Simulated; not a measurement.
# 3-layer 2H-TaOS (2H stacking) in a perpendicular field, part 2 of 4

Wanted: the out-of-plane response of the 3-layer 2H-TaOS (2H stacking). A positive field points along +c.

Plane-wave DFT, r2SCAN-D4, built-in PAW (the session's first sound run).

So far. Step 2 (Relaxation): The lattice constant a goes from 3.182 to 3.133 Å.

## Step 3: Single point, field 0

A sawtooth potential applies the field, turning back in the middle of the vacuum. With the dipole correction the typed value is the field outside the slab. The induced dipole is small, so the SCF threshold is tight.

The cell differs from the one that the last finished run ended in (c 61.205 → 31.991 Å).

Input file input.yaml:

```yaml
crystal:
  lattice:
    - [3.1328715985, 0.0, 0.0]
    - [-1.5664357992, 2.7131463911, 0.0]
    - [0.0, 0.0, 31.9913135467]
  atoms:
    - { symbol: S, position: [0.3333333333, 0.6666666667, 0.2813263665], spin: 0.01 }
    - { symbol: Ta, position: [0.0, 0.0, 0.3331360325], spin: 0.23 }
    - { symbol: O, position: [0.3333333333, 0.6666666667, 0.3663085628], spin: 0.09 }
    - { symbol: S, position: [0.0, 0.0, 0.4576060172], spin: 0.01 }
    - { symbol: Ta, position: [0.3333333333, 0.6666666667, 0.5093510652], spin: 0.23 }
    - { symbol: O, position: [0.0, 0.0, 0.5425743054], spin: 0.09 }
    - { symbol: S, position: [0.3333333333, 0.6666666667, 0.6336254797], spin: 0.01 }
    - { symbol: Ta, position: [0.0, 0.0, 0.6853798144], spin: 0.23 }
    - { symbol: O, position: [0.3333333333, 0.6666666667, 0.7186736335], spin: 0.09 }
magnetization:
  spin_polarized: true
kpoints:
  mp_grid: { grid: [18, 18, 1] }
  band_path:
    path: [[0, 0, 0], [0.5, 0, 0], [0.33333333, 0.33333333, 0], [0, 0, 0]]
    npoints: 16
hamiltonian:
  xc: r2scan
  dispersion: d4
scf:
  occupations: { method: fermi_dirac, width: 0.02585 }
  convergence: { dr2_threshold: 1.0e-10 }
efield:
  axis: 3
  dipole_correction: true
  ramp_position: 0.97
  ramp_width: 0.06
  amplitude: 0
output:
  dos: { projected: true, e_range: [-6, 5] }
  bader: true
  write_potential: true
  write_density: true
  volumetric_format: npy
  elf: true
```

On the command line:

```
$ dft run input.yaml --threads 4 --pin off --max-ram 12288MiB --backend cpu --events-out ev --progress --plain --runs-dir out
```

Numbers of over 12 decimals in the logs are rounded to 6 here.

What it wrote:

```text
[...]
Crystal: 9 atoms, lattice volume = 271.924 Å³
Basis set: ecut = 500 eV, 6885 PW (Γ), exchange–correlation on 96×96×960 points (64 copies of the dense FFT grid, shifted against one another)
Bands: 47, of which v1, the nominal top of the filled ones, is band 38 counted from 1 (37 counted from 0)
Symmetry: 6 space group operations
k-points: 37 of 324 (time reversal used)
[...]
Starting moments: Σ|m| = 0.99 μB on 9 of 9 sites
[...]
SCF iter   1: F=—  HF=-34251.128650 eV  |F-HF|=—  |Δ(HF+E_count)|=         —  Δρ=2.76e-2 (↑2.67e-2 ↓2.76e-2)  dr2=8.95e0  dr2_τ=1.97e-1  dr2_m=8.00e-3  M=0.846 μB ∫|m|=0.850 μB  β_m=1.00  ethr=3.10e-3  p=-0.000 e·Å  D=-2.57e-7 V/Å  ΔV_dip=0.00 eV  dr2_dipole=1.97e-2  V_vac-E_F(+/−)=6.18/6.18 eV  ⟨swp⟩=8.4  Hψ=16570  notcnv=0
[...]
efield: sawtooth ramp at fractional position 0.9700 (set: `efield.ramp_position`, or a place that a band, a saddle search or an elastic batch's reference lends), width 0.0600; the density the first Hamiltonian is built on has a dipole p = -0.000 e·Å; the dipole correction subtracts the counter field D = -2.57e-7 V/Å, which shifts the + side's vacuum level by +0.00 eV against the − side's; the planar-averaged density in the ramp window peaks in size at 1.1e-6 e/Å³
[...]
SCF iter   2: F=—  HF=-34258.051675 eV  |F-HF|=—  |Δ(HF+E_count)|=    6.92e0  Δρ=1.55e-2 (↑1.55e-2 ↓1.54e-2)  dr2=2.77e0  dr2_τ=2.39e-2  dr2_m=1.17e-2  M=1.301 μB ∫|m|=1.305 μB  β_m=0.30  ethr=3.10e-3  p=-0.001 e·Å  D=-4.75e-4 V/Å  ΔV_dip=0.02 eV  dr2_dipole=5.07e-3  V_vac-E_F(+/−)=5.79/5.77 eV  ⟨swp⟩=3.0  Hψ=6813  notcnv=0  defer=190  κ⁻¹=1.0e0(r=1)
[...]
SCF iter  23: F=-34265.052799 eV  HF=-34265.052799 eV  |F-HF|=6.55e-10  |Δ(HF+E_count)|=  1.24e-10  Δρ=4.89e-8 (↑4.09e-8 ↓4.89e-8)  dr2=6.48e-11  dr2_τ=2.25e-13  dr2_m=1.08e-12  M=2.311 μB ∫|m|=2.392 μB  ethr=1.00e-12  p=-0.003 e·Å  D=-2.29e-3 V/Å  ΔV_dip=0.07 eV  dr2_dipole=3.70e-11  V_vac-E_F(+/−)=5.72/5.64 eV  ⟨swp⟩=12.1  Hψ=11794  notcnv=0
SCF 1 converged in 23 iterations: F = -34265.052799 eV  dr2 = 6.48e-11
[...]
this state was not tested for a lower state beside it, because the mixer in use, unlike msr1, does not test its closes by its own steps (another_mixer; see scf.mixing.algorithm and scf.lower_state_search)
NSCF: frozen V_eff on 49 k-points
efield: sawtooth ramp at fractional position 0.9700 (kept from the solve that this one continues, or follows in the run), width 0.0600; the density the first Hamiltonian is built on has a dipole p = -0.003 e·Å; the dipole correction subtracts the counter field D = -2.29e-3 V/Å, which shifts the + side's vacuum level by +0.07 eV against the − side's; the planar-averaged density in the ramp window peaks in size at 1.1e-6 e/Å³
SCF converged after 23 iterations
Magnetization: 2.3108 μB (38.6554 up, 36.3446 down)
Absolute magnetization: 2.3924 μB (∫|ρ↑−ρ↓|, with the PAW one-centre terms)
[...]
Per-site moments (μB) at R_I (Å): [(0.00859031, 1.011996), (0.239009, 0.865055), (0.091400, 0.865055), (0.010064, 1.011420), (0.239100, 0.865394), (0.090048, 0.865394), (0.010318, 1.011503), (0.240909, 0.865866), (0.090524, 0.865866)]
Free energy (F): -34265.052799 eV
[...]
Internal energy: -34265.043612 eV  (E = F + TS)
E sigma→0 (E₀):  -34265.048206 eV
Entropy (-TS):   -0.009187 eV (-1.021 meV/atom)
Fermi energy:    2.913998 eV
Dipole field:    D = -0.002280 V/Å  (p = -0.003426 e·Å, saw-weighted, corrected)
Work function:   Φ+ = 5.7156 eV   Φ− = 5.6427 eV
Levels:          The Fermi level and band energies are counted from a zero that moves with the ramp; work functions are not
[...]
--- Band table (eV; the first three rows and the last of 74) ---
  k-point 0 ↑: bands = [... 34 lower, 1.1001, 1.1001, 3.4531, 3.7006, 3.9223, 6.1747, 6.1747, 6.2167, ... 5 higher]
  k-point 1 ↑: bands = [... 34 lower, 1.0387, 1.0555, 3.4467, 3.6423, 3.8088, 6.0663, 6.1095, 6.1242, ... 5 higher]
  k-point 2 ↑: bands = [... 34 lower, 0.9258, 0.9424, 3.3361, 3.4140, 3.4712, 5.8929, 5.9489, 6.0114, ... 5 higher]
  k-point 36 ↓: bands = [... 34 lower, 0.3230, 0.3305, 3.3026, 3.3069, 3.3108, 5.6885, 5.6974, 5.7118, ... 5 higher]
--- Bader charges: 9 sites ---
  site symbol  charge [e]  shift [e]    m [muB]
     0      S     -0.8617     0.0029     0.0631
     1     Ta      2.0904     0.0017     0.5639
     2      O     -1.2340     0.0012     0.1409
     3      S     -0.8569     0.0029     0.0656
     4     Ta      2.0899     0.0017     0.5635
     5      O     -1.2340     0.0012     0.1392
     6      S     -0.8565     0.0029     0.0662
     7     Ta      2.0915     0.0018     0.5671
     8      O     -1.2287     0.0012     0.1413
  estimated error of the sums over rays = 4.4e-4 e
```

Run time: 79 s. Hardware: 4 threads of AMD EPYC 9R14 (Zen 4), shared host; peak memory 2 GiB.

The column dr2 measures how far the density is from self-consistency, as an energy; F and HF (Harris–Foulkes) agree once it is small.

Numbers from this step:

```
energy at zero smearing        : -34265.0482 eV
total moment                   : 2.311 μB
work function, upper face      : 5.716 eV
work function, lower face      : 5.643 eV
dipole along the normal        : -0.003426 e·Å
step between the vacuum levels : 0.07294 eV
```

Running mean over a fixed 2.5 Å (it still follows the layers) of the planar mean; the ramp of the sawtooth is left out. Electron's electrostatic potential energy less the Fermi level against z:

z (Å), electron's electrostatic potential energy less the Fermi level (eV) and a bar from the least value:
```
      3.5        5.6 ##############################
      4.0        5.6 ##############################
      4.5        5.6 ##############################
      5.0        5.6 ##############################
      5.5        5.6 ##############################
      6.0        5.6 ##############################
      6.5        5.5 ##############################
      7.0        5.0 #############################
      7.5        3.1 ##########################
      8.0        0.4 #####################
      8.5       -2.1 #################
      9.0       -5.0 ############
      9.5       -9.2 #####
     10.0      -11.6 #
     10.5      -12.1 
     11.0      -11.3 #
     11.5       -8.7 ######
     12.0       -4.2 #############
     12.5       -0.2 ####################
     13.0        1.5 #######################
     13.5        0.7 ######################
     14.0       -1.5 ##################
     14.5       -4.1 ##############
     15.0       -8.1 #######
     15.5      -11.2 #
     16.0      -12.1 
     16.5      -11.6 #
     17.0       -9.6 ####
     17.5       -5.5 ###########
     18.0       -1.1 ##################
     18.5        1.3 #######################
     19.0        1.1 ######################
     19.5       -0.9 ###################
     20.0       -3.3 ###############
     20.5       -6.9 #########
     21.0      -10.7 ##
     21.5      -12.0 
     22.0      -11.9 
     22.5      -10.3 ###
     23.0       -6.7 #########
     23.5       -2.0 #################
     24.0        1.8 #######################
     24.5        4.5 ############################
     25.0        5.5 ##############################
     25.5        5.7 ##############################
     26.0        5.7 ##############################
     26.5        5.7 ##############################
     27.0        5.7 ##############################
     27.5        5.7 ##############################
     28.0        5.7 ##############################
     28.5        5.7 ##############################
```

The density of states has structure finer than the step of the table below, so its rows give means over 0.2 eV, whole bins alone (the curve runs from -6 to 1.99 eV). Peaks (eV: height): total -5.61: 18.3, -5.42: 17.5, -4.68: 5.91, -2.58: 17.5, -0.90: 9.38, 0.12: 10.5; up -5.61: 14.0, -5.48: 7.58, -5.28: 4.40, -4.79: 3.20, -2.58: 12.3, -2.28: 7.47, -0.90: 9.38; down -5.86: 5.49, -5.42: 14.1, -4.62: 3.44, -2.50: 10.2, -2.17: 7.51, 0.12: 10.0.

The density of states by energy, zero at the Fermi level; means over each step; values in states/eV a cell:

```tsv
energy (eV)	total	up	down
-5.8	9.23	4.15	5.08
-5.6	13.1	8.95	4.17
-5.4	13.9	3.84	10.1
-5.2	5.72	2.34	3.39
-5.0	4.37	2.21	2.15
-4.8	5.47	3.03	2.44
-4.6	5.35	2.26	3.09
-4.4	3.09	1.12	1.97
-4.2	2.40	1.42	0.978
-4.0	2.74	1.45	1.28
-3.8	2.65	1.29	1.36
-3.6	3.10	1.68	1.42
-3.4	2.83	1.23	1.60
-3.2	3.01	1.65	1.36
-3.0	4.04	2.02	2.01
-2.8	5.70	3.10	2.60
-2.6	13.2	8.13	5.04
-2.4	13.1	5.98	7.16
-2.2	10.3	4.35	5.98
-2.0	4.42	1.74	2.68
-1.8	1.61	0.261	1.35
-1.6	0.320	0	0.320
-1.4	0	0	0
-1.2	0.387	0.387	0
-1.0	4.16	4.16	0
-0.8	6.05	6.05	0
-0.6	0.966	0.966	0
-0.4	0.673	0.673	0
-0.2	0.866	0.571	0.295
0.0	4.61	0.492	4.12
0.2	6.20	0.464	5.73
0.4	2.39	0.481	1.91
0.6	1.08	0.382	0.695
0.8	0.729	0.165	0.564
1.0	0.531	0.0392	0.492
1.2	0.441	0	0.441
1.4	0.434	0	0.434
1.6	0.294	0	0.294
1.8	0.101	0	0.101
```

Projected DOS per atom over height of the atomic layer and energy from the Fermi level. Layers: S Ta O S Ta O S Ta O from below.

Values in states/eV, 22 rows by 9 columns, each cell a mean:
```
0.00 0.02 0.01 0.00 0.02 0.01 0.00 0.02 0.01
0.01 0.08 0.03 0.01 0.08 0.03 0.01 0.08 0.03
0.01 0.11 0.03 0.01 0.11 0.04 0.01 0.11 0.03
0.02 0.19 0.06 0.02 0.18 0.06 0.02 0.19 0.06
0.08 0.78 0.14 0.08 0.82 0.14 0.08 0.78 0.14
0.09 1.15 0.23 0.09 1.11 0.23 0.09 1.15 0.24
0.02 0.15 0.05 0.02 0.15 0.05 0.02 0.15 0.05
0.14 0.91 0.20 0.15 0.95 0.21 0.14 0.88 0.19
0.06 0.56 0.16 0.06 0.52 0.16 0.07 0.60 0.18
0.01 0.01 0.00 0.01 0.01 0.00 0.01 0.01 0.00
0.36 0.27 0.03 0.38 0.26 0.04 0.35 0.25 0.03
1.94 0.72 0.33 2.01 0.71 0.38 1.93 0.72 0.31
2.73 0.60 0.95 2.60 0.62 0.89 2.76 0.60 0.93
1.01 0.29 0.33 0.98 0.29 0.31 0.94 0.28 0.31
0.60 0.19 0.17 0.55 0.18 0.14 0.60 0.20 0.17
0.60 0.19 0.16 0.64 0.19 0.19 0.57 0.18 0.17
0.54 0.16 0.18 0.54 0.16 0.19 0.53 0.15 0.20
0.47 0.12 0.34 0.49 0.12 0.38 0.50 0.12 0.43
0.70 0.18 0.89 0.70 0.19 0.92 0.68 0.18 0.92
0.40 0.23 0.88 0.40 0.24 0.94 0.39 0.27 1.10
0.64 0.99 2.82 0.59 1.01 2.88 0.59 1.07 3.02
0.67 0.83 1.78 0.68 0.80 1.68 0.71 0.77 1.49
```
Columns: height of the atomic layer (Å) from 9 to 23.0 (not evenly spaced); rows upwards: energy from the Fermi level (eV) from -5.96 to 1.96.

Projected DOS per atom, spin up over height of the atomic layer and energy from the Fermi level. Layers: S Ta O S Ta O S Ta O from below.

Ten even steps from '0' (0.00 states/eV) to '9' (1.49 states/eV), each cell a mean:
```
000000000
000000000
000000000
000000000
000000000
000000000
000000000
061061051
031031041
000000000
000000000
520520520
923923923
311311311
200100200
100200100
100100100
100100100
202202203
102102103
228128139
226125225
```
Columns: height of the atomic layer (Å) from 9 to 23.0 (not evenly spaced); rows upwards: energy from the Fermi level (eV) from -5.96 to 1.96.

Projected DOS per atom, spin down over height of the atomic layer and energy from the Fermi level. Layers: S Ta O S Ta O S Ta O from below.

Values in states/eV, 22 rows by 9 columns, each cell a mean:
```
0.00 0.02 0.01 0.00 0.02 0.01 0.00 0.02 0.01
0.01 0.08 0.03 0.01 0.08 0.03 0.01 0.08 0.03
0.01 0.11 0.03 0.01 0.11 0.03 0.01 0.11 0.03
0.01 0.15 0.04 0.01 0.15 0.04 0.01 0.15 0.04
0.06 0.69 0.10 0.06 0.72 0.10 0.06 0.69 0.10
0.07 1.04 0.19 0.07 1.01 0.19 0.07 1.05 0.20
0.00 0.00 0.00 0.00 0.00 0.00 0.00 0.00 0.00
0.00 0.00 0.00 0.00 0.00 0.00 0.00 0.00 0.00
0.00 0.00 0.00 0.00 0.00 0.00 0.00 0.00 0.00
0.01 0.01 0.00 0.01 0.01 0.00 0.01 0.01 0.00
0.28 0.19 0.02 0.30 0.18 0.03 0.27 0.18 0.02
1.10 0.34 0.21 1.15 0.34 0.24 1.12 0.34 0.20
1.27 0.25 0.48 1.19 0.26 0.44 1.27 0.25 0.47
0.49 0.13 0.16 0.45 0.13 0.13 0.45 0.12 0.14
0.30 0.09 0.08 0.29 0.08 0.08 0.30 0.09 0.08
0.30 0.08 0.08 0.32 0.09 0.09 0.29 0.08 0.09
0.26 0.07 0.09 0.25 0.06 0.09 0.24 0.06 0.10
0.26 0.06 0.22 0.28 0.06 0.25 0.29 0.06 0.29
0.34 0.09 0.47 0.34 0.09 0.48 0.32 0.09 0.46
0.20 0.14 0.50 0.19 0.13 0.51 0.20 0.16 0.65
0.34 0.57 1.58 0.31 0.57 1.60 0.31 0.58 1.59
0.36 0.41 0.84 0.39 0.41 0.82 0.40 0.40 0.74
```
Columns: height of the atomic layer (Å) from 9 to 23.0 (not evenly spaced); rows upwards: energy from the Fermi level (eV) from -5.96 to 1.96.

Deep bands are left out, so band numbers here count from the lowest band kept and differ from the log's. Electronic bands along the path, in eV, zero at the Fermi level; # counts the bands kept:

```tsv
point	up #17	up #19	up #20	up #21	down #17	down #19	down #20	down #21
Γ	-1.81	0.54	0.79	1.01	-1.60	1.56	1.76	1.93
halfway	-2.26	-0.66	-0.58	-0.50	-2.11	0.30	0.38	0.45
M	-2.21	-1.13	-1.04	-0.94	-2.13	-0.10	0.00	0.10
halfway	-2.59	-0.81	-0.77	-0.73	-2.49	0.21	0.26	0.30
K	-2.69	-0.73	-0.72	-0.70	-2.59	0.39	0.39	0.40
halfway	-2.29	-0.78	-0.73	-0.68	-2.17	0.19	0.24	0.29
Γ	-1.81	0.54	0.79	1.01	-1.60	1.56	1.76	1.93
```

Spin density in the ca plane at fractional y = 0.667, with atoms of S and O and Ta within 0.2 Å of it.

Ten even steps from '0' (-0.01 e/Å³) to '9' (0.12 e/Å³), each cell a mean:
```
00000000000000000012584110000000001243100000
00000000000000000012684110000000001232100000
00000000000000000012452111000000001354111000
00000000000000011001111221100001122386221100
00000000000000000000002794100001137643652100
00000000000000000000002895100001138743652100
00000000000000011001111232100001123376321100
00000000000000000001342111000000111365111000
```
Columns run along c (16.0 Å, from fractional 0.10 to 0.60 of the cell), rows up along a (3.1 Å). Atoms in or near the plane, at fractional coordinates: S at (0.28, 0.33), O at (0.37, 0.33), Ta at (0.51, 0.33).

ELF in the ca plane at fractional y = 0.667, with atoms of S and O and Ta within 0.2 Å of it. It is the smooth field of the valence electrons, not physical close to the nuclei.

Ten even steps from '0' (0.00) to '9' (0.94), each cell a mean:
```
00000000000000123321242110002678876322466410
00000000000000112221242000002688886322466410
00000000000124677763111354200467774222134200
00000000001478998886215888610023432577411001
00000000003689982376227668830001114634730003
00000000003689981266237658830001114634730003
00000000001479997786216888610023432677511001
00000000000135788873112455200356763232233200
```
Columns run along c (16.0 Å, from fractional 0.10 to 0.60 of the cell), rows up along a (3.1 Å). Atoms in or near the plane, at fractional coordinates: S at (0.28, 0.33), O at (0.37, 0.33), Ta at (0.51, 0.33).

Electrostatic potential energy in the ca plane at fractional y = 0.667, with atoms of S and O and Ta within 0.2 Å of it. With pseudopotentials it is smooth inside the atoms' cores, unlike the true potential.

Ten even steps from '0' (-43 eV) to '9' (9 eV), each cell a mean:
```
99999999999999999999987545789999998778888889
99999999999999999999987545789999998778888889
99999999999999999988788766789999998888765689
99999999999999999863257888657999999987311268
99999999999999999722216887101799999985100047
99999999999999999722216887101799999985000037
99999999999999999852247888536999999986300258
99999999999999999987788767789999998888655678
```
Columns run along c (16.0 Å, from fractional 0.06 to 0.56 of the cell; values clipped at the 3rd and 97th percentile), rows up along a (3.1 Å). Atoms in or near the plane, at fractional coordinates: S at (0.28, 0.33), O at (0.37, 0.33), Ta at (0.51, 0.33).

The work function of the upper face is 5.72 eV.

## Step 4: Atoms held, field 0.05 V/Å

Changes to input.yaml since step 3:

```diff
@@ -33,6 +33,4 @@
   ramp_width: 0.06
-  amplitude: 0
+  amplitude: 0.05
 output:
-  dos: { projected: true, e_range: [-6, 5] }
-  bader: true
   write_potential: true
@@ -40,2 +38 @@
   volumetric_format: npy
-  elf: true
```

What it wrote:

```text
[...]
Crystal: 9 atoms, lattice volume = 271.924 Å³
Basis set: ecut = 500 eV, 6885 PW (Γ), exchange–correlation on 96×96×960 points (64 copies of the dense FFT grid, shifted against one another)
Bands: 47, of which v1, the nominal top of the filled ones, is band 38 counted from 1 (37 counted from 0)
Symmetry: 6 space group operations
[...]
k-point 0 ↑: bands = [... 34 lower, 1.0944, 1.0944, 3.4478, 3.6953, 3.9172, 6.1690, 6.1690, 6.2104, ... 5 higher]
  k-point 1 ↑: bands = [... 34 lower, 1.0324, 1.0499, 3.4414, 3.6370, 3.8038, 6.0613, 6.1037, 6.1185, ... 5 higher]
  k-point 2 ↑: bands = [... 34 lower, 0.9194, 0.9367, 3.3309, 3.4088, 3.4662, 5.8875, 5.9429, 6.0050, ... 5 higher]
  k-point 36 ↓: bands = [... 34 lower, 0.3181, 0.3230, 3.2962, 3.3018, 3.3058, 5.6822, 5.6924, 5.7084, ... 5 higher]
[key lines of the parts left out:]
SCF converged after 26 iterations
Magnetization: 2.3108 μB (38.6554 up, 36.3446 down)
Free energy (F): -34265.053537 eV
Fermi energy:    2.908979 eV
Dipole field:    D = 0.021929 V/Å  (p = 0.032954 e·Å, saw-weighted, corrected)
```

Elapsed: 65 s, on 4 threads; peak memory 2 GiB.

The dipole is 0.0330 e·Å, 0.0364 e·Å from its value without field.

## Step 5: Atoms held, field -0.05 V/Å

Changes to input.yaml since step 4:

```diff
@@ -33,3 +33,3 @@
   ramp_width: 0.06
-  amplitude: 0.05
+  amplitude: -0.05
 output:
```

What it wrote:

```text
[...]
Crystal: 9 atoms, lattice volume = 271.924 Å³
Basis set: ecut = 500 eV, 6885 PW (Γ), exchange–correlation on 96×96×960 points (64 copies of the dense FFT grid, shifted against one another)
Bands: 47, of which v1, the nominal top of the filled ones, is band 38 counted from 1 (37 counted from 0)
Symmetry: 6 space group operations
[...]
k-point 0 ↑: bands = [... 34 lower, 1.1056, 1.1056, 3.4583, 3.7058, 3.9272, 6.1803, 6.1803, 6.2229, ... 5 higher]
  k-point 1 ↑: bands = [... 34 lower, 1.0450, 1.0611, 3.4519, 3.6475, 3.8138, 6.0712, 6.1151, 6.1298, ... 5 higher]
  k-point 2 ↑: bands = [... 34 lower, 0.9322, 0.9481, 3.3413, 3.4192, 3.4762, 5.8981, 5.9547, 6.0176, ... 5 higher]
  k-point 36 ↓: bands = [... 34 lower, 0.3279, 0.3390, 3.3087, 3.3121, 3.3157, 5.6947, 5.7024, 5.7152, ... 5 higher]
[key lines of the parts left out:]
SCF converged after 26 iterations
Magnetization: 2.3108 μB (38.6554 up, 36.3446 down)
Free energy (F): -34265.053881 eV
Fermi energy:    2.918908 eV
Dipole field:    D = -0.026500 V/Å  (p = -0.039823 e·Å, saw-weighted, corrected)
```

Elapsed: 65 s, on 4 threads; peak memory 2 GiB.

The dipole is -0.0398 e·Å, -0.0364 e·Å from its value without field.

(Continued in part 3 of 4.)

[Logs are printed without paths, hosts, clocks, repeated set-up lines and the standing remarks that a program may print on its own settings, such as how far it seeks lower states.]

[Hosts, paths, dates, database ids (printed as entryN), source tags and the programs' standing remarks are cut or masked in the printed files.]

[Maps of the electrostatic potential energy from the program leave out the sawtooth potential of an applied field or a dipole correction, so their vacuum need not be flat; planar profiles and work functions include it.]
